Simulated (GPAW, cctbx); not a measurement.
# How far are the atoms of KPbBr3 from free atoms?

Aim: compute the bonding part of the density of KPbBr3, find which reflections carry it, and see how it biases an ordinary refinement.

The cell comes from substitution in a known structure type and wasn't matched to any measured phase. All numbers below are calculated.

**1. Relax the structure**

The density hangs on the geometry, so cell and atoms are relaxed first, with the symmetry held. The cutoff is set higher than for the density because stress converges slowly with plane waves.

Settings: GPAW 26.7.0, PBE, 570 eV, 3×2×2 k-points (along the axes of the calculation cell), Fermi–Dirac width 0.05 eV, BFGS to 0.03 eV/Å.

```text
cell
1.0
    -5.930000000    0.000000000    0.000000000
     0.000000000    5.590500000    5.625000000
     0.000000000    5.590500000   -5.625000000
Pb Br K
2 6 2
Direct
0.000000000 0.491500000 0.002500000
0.000000000 0.997500000 0.508500000
0.000000000 0.803400000 0.817400000
0.000000000 0.685200000 0.314800000
0.000000000 0.304700000 0.695300000
0.500000000 0.993900000 0.506100000
0.500000000 0.493900000 0.006100000
0.000000000 0.182600000 0.196600000
0.500000000 0.992000000 0.008000000
0.500000000 0.493900000 0.506100000
```

```console
$ OMP_NUM_THREADS=1 mpirun -n 4 gpaw python run.py > gpaw.log
```

```text
BFGS:    0      -31.912504        0.716968
BFGS:    1      -31.936338        0.690071
BFGS:    2      -32.185834        0.341769
BFGS:    3      -32.276032        0.375986
...
BFGS:   12      -32.324573        0.046989
BFGS:   13      -32.326191        0.037979
BFGS:   14      -32.326954        0.026870
cell  5.9194 8.1626 8.1626  90.08 90.00 90.00
volume 394.395 A^3, largest force 0.021 eV/A, largest stress 0.11 GPa
```

After 14 steps the volume has changed by +5.7 % and the energy by -0.414 eV; the largest stress left is 0.11 GPa. It took 5.9 min on 4 cores of Arm Neoverse V1 (shared host), peak memory 1.6 GiB.

Relaxed structure: Amm2 (no. 38), a = 5.9194 Å, b = 11.5354 Å, c = 11.5519 Å, α = 90.00°, β = 90.00°, γ = 90.00°.

| atom | mult. | x | y | z |
| --- | --- | --- | --- | --- |
| Pb1 | 4 | 0 | 0.2497 | 0.2439 |
| Br1 | 4 | 0 | 0.8329 | 0.9937 |
| Br2 | 2 | 0 | 1/2 | 0.1626 |
| Br3 | 2 | 0 | 1/2 | 0.8275 |
| Br4 | 4 | 1/2 | 0.7499 | 0.2439 |
| K1 | 2 | 1/2 | 1/2 | 0.4912 |
| K2 | 2 | 1/2 | 1/2 | 0.9943 |

**2. Density and charge transfer**

X-rays see the whole electron density, so the PAW density is rebuilt with its core regions. Subtracting spherical free atoms from the same code cancels the cores and leaves the deformation density Δρ, the part due to bonding.

Settings: PBE, 450 eV, 3×3×3 k-points, Fermi–Dirac width 0.05 eV; primitive cell of 10 atoms.

```console
$ OMP_NUM_THREADS=1 mpirun -n 4 gpaw python run.py > gpaw.log
```

```text
|iter:   1|       0s |  -33.420011 | -0.17 |       |
|iter:   2|       2s |  -33.202408 | -1.54 | -1.25 |
|iter:   3|       4s |  -32.251239 | -1.23 | -1.30 |
...
|iter:   8|      13s |  -32.254468c| -6.08 | -3.89 |
|iter:   9|      15s |  -32.254468c| -6.98 | -4.46c|
|iter:  10|      16s |  -32.254468c| -7.58c| -5.15c|
```

```text
grid (60, 80, 80)  electrons 412.000  moved by bonding 1.951 e
deformation density beyond 0.5 A of the nuclei: max 0.047, min -0.036 e/A^3
atom        x       y       z   Voronoi charge  moment
Pb1    0.0000  0.0057  0.4936      0.395       0.00
Pb2    0.0000  0.5064  0.9943      0.395       0.00
Br3    0.0000  0.8392  0.8266     -0.233       0.00
Br4    0.0000  0.3374  0.6626     -0.233       0.00
Br5    0.0000  0.6725  0.3275     -0.232       0.00
Br6    0.5000  0.5060  0.9938     -0.204       0.00
Br7    0.5000  0.0062  0.4940     -0.204       0.00
Br8    0.0000  0.1734  0.1608     -0.233       0.00
K 9    0.5000  0.0088  0.9912      0.275       0.00
K 10   0.5000  0.5057  0.4943      0.276       0.00
mean inner potential of superposed free atoms 10.439 V
total magnetic moment 0.000 muB
```

Deformation density in a plane through the shortest contact of the Pb atom at the origin, in 0.01 e/Å³ (clipped at ±99); x from -1.6 to 4.6 Å, y from 2.4 down to -2.4 Å:

```text
  0   1   2   0  -1   1   2   1   0   0  -1  -1  -1   0   0   1
  0   1   2   3   4   3   2   0   0   0   0   0   0   0   0   0
  0  -1   0   2   2   1   0  -1   0   0   1   1   1   0   0   0
  0  -2  -2  -1  -1  -2  -2  -1   0   1   2   2   2   1   0  -1
  0  -2  -3  -2   1  -2  -3  -1   1   2   2   3   3   2   1  -1
  2  -1  -1   1   .   2  -2   0   2   1  -1   .  -1   1   2   0
  3   0   1   .   .   3   0   1   3   1  -2   .   .  -1   3   1
  2  -1  -1   1   .   2  -2   0   2   2  -1   .  -1   1   2   0
  0  -2  -3  -2   1  -2  -3  -1   1   2   2   3   3   2   1  -1
  0  -2  -2  -1  -1  -2  -2  -1   0   1   2   2   2   1   0  -1
  0  -1   0   2   2   1   0  -1   0   0   1   1   1   0   0  -1
  0   1   2   3   4   3   1   0   0   0   0   0   0   0   0   0
  0   1   2   0  -1   1   2   1   0   0  -1  -1  -1   0   0   1
```

Atoms in or within 0.15 Å of the plane: Pb (0.0, 0.0), Br (3.0, 0.0) Å. Dots mark points within about 0.45 Å of a nucleus; large values next to them are atomic features.

Br gains most (-0.22 e) and Pb loses most (+0.40 e), in averages over each element's sites; Br is the most electronegative element, but the order of the others doesn't follow electronegativity. Such charges fall far short of formal ones, since overlapping free atoms already put density on their neighbours. Along the shortest contact from the Pb atom at the map's origin, Pb–Br at 2.96 Å, Δρ is +0.02 e/Å³ at the midpoint and highest, +0.04, 0.58 Å from Pb (points within 0.5 Å of a nucleus left out): little piles up between the atoms. Point values carry grid noise of about 0.01 e/Å³. The run needed 10 iterations, 26 s.

**3. Structure factors**

The Fourier components of Δρ, added to those of the free atoms, give the static X-ray structure factors; the Mott–Bethe relation turns them into the Fourier components V of the potential that fast electrons feel.

```text
static structure factors of the conventional cell: F in electrons, V (Mott-Bethe) in volts
   h  k  l      d  |F| table  |F| free   |F| DFT   change   |V| free  |V| DFT  change %
   0  1  1  8.1626     0.727     0.729     0.736    0.007     0.018    0.016        -
   1  0  0  5.9194   378.549   378.070   378.526    0.456     2.836    2.743     -3.3
   0  0  2  5.7759   313.127   312.666   312.456   -0.210     2.078    2.118      2.0
   0  2  0  5.7677   312.442   311.981   311.770   -0.211     2.069    2.110      2.0
   1  1  1  4.7920     0.940     0.940     0.937   -0.003     0.013    0.014        -
   1  0  2  4.1340   180.651   180.435   178.805   -1.630     1.479    1.641     10.9
   1  2  0  4.1310   180.059   179.842   178.215   -1.628     1.472    1.633     11.0
   0  2  2  4.0813   365.888   365.669   365.254   -0.415     3.511    3.551      1.1
   0  1  3  3.6525   183.985   184.019   185.144    1.125     1.980    1.892     -4.4
   0  3  1  3.6483   183.745   183.780   184.900    1.120     1.977    1.890     -4.4
   1  2  2  3.3601     9.113     9.423    10.681    1.259     1.351    1.269     -6.1
   1  1  3  3.1084   177.142   177.230   177.759    0.528     1.822    1.793     -1.6
   1  3  1  3.1058   176.795   176.883   177.409    0.526     1.818    1.788     -1.6
   2  0  0  2.9597   697.192   697.235   698.175    0.940     6.453    6.405     -0.7
```

The largest X-ray change is -1.63 e on 102, 0.9 % of |F|. For electrons V goes as (Z − F)/g², so a change of F counts against Z − F, which is small at low angle and wherever the atoms' terms cancel: |V| of 120 moves by +11.0 % (1.47 to 1.63 V) against -0.9 % in |F|. The last three rows still change by up to 0.94 e; the table stops while the angles are still low. The tabulated Hartree–Fock atoms differ from the free DFT atoms by up to 0.48 e, so the choice of reference atom matters too.

**4. Which functional?**

The same geometry is run with other functionals, to see whether the bonding signal is larger than the spread between approximations. Free atoms are LDA for LDA and PBE otherwise. Any other changed setting is in the row's label.

```csv
run,ΔF 102 (e),ΔF 120 (e),ΔF 122 (e),q(Br) (e),moved (e),time
PBE,-1.630,-1.628,+1.259,-0.223,1.951,26 s
LDA,-1.550,-1.547,+1.113,-0.212,1.784,24 s
revPBE,-1.683,-1.680,+1.357,-0.233,2.135,26 s
```

At the base's settings ΔF(102) spans -1.683 to -1.550 e, a spread of 8 % of the PBE value; over the three listed reflections the spread is at most 19 %, so sign and size hold across the functionals. Times are from shared hosts.

**5. What a spherical-atom refinement makes of it**

Routine crystallography fits spherical atoms. To see the bias, intensities are simulated from tabulated atoms plus the DFT change ΔF, so that bonding alone can misfit (18170 reflections of the full sphere, merged to the counts below, to 0.45 Å, 1 % proportional noise plus counting noise, assumed isotropic U as listed, Δρ smeared by the mean U) and refined with cctbx over different ranges.

```
                    range  data      R1  GooF  U Pb1 (true 0.0024)  U Br1 (true 0.0034)  U Br2 (true 0.0034)  U Br3 (true 0.0034)  largest shift (Å)  Δρ max, min (e/Å³)
                 all data  4941  0.0072  0.94               0.0024               0.0034               0.0034               0.0034             0.0003         0.55, -0.59
 low resolution, d > 0.84   805  0.0049  0.94               0.0024               0.0034               0.0034               0.0033             0.0068         0.21, -0.22
     high order, d < 0.75  3818  0.0081  0.94               0.0024               0.0034               0.0034               0.0034             0.0013         0.49, -0.52
occupancies free, d > 0.7  1373  0.0054  0.96               0.0024               0.0034               0.0035               0.0033             0.0067         0.34, -0.29
```

With all data GooF is 0.94, so at this noise the bonding hardly shows; the top residual peak lies 1.84 Å from Br and 2.89 Å from Br. No U is off by more than 3 s.u. at low resolution. With Pb1 held at 1 and the scale free, the other occupancies refine to Br1 1.000(0.001), Br2 1.000(0.003), Br3 1.000(0.003) and Br4 1.000(0.001), within three s.u. of full.

**6. Answer**

Bonding moves 1.95 e in the primitive cell of KPbBr3 and changes the structure factors of the conventional cell in the table above by at most 1.63 e (102, 0.9 %), and among reflections above 2 % of the strongest by up to 0.9 % (120). The shortest bond, Pb–Br, has Δρ = +0.02 e/Å³ at its midpoint. At the base's settings ΔF(102) spans -1.683 to -1.550 e, a spread of 8 % of the PBE value; over the three listed reflections the spread is at most 19 %, so sign and size hold across the functionals. With all data GooF is 0.94, so at this noise the bonding hardly shows. Limits: static density, frozen cores, no spin–orbit coupling.

[Outputs are excerpts: Python notices, other lines and further rows are left out; steps that failed or that the build refused (PBEsol, TPSS) are not shown.]

[Logs are printed without paths, hosts, clocks, repeated set-up lines and the standing remarks that a program may print on its own settings, such as how far it seeks lower states.]
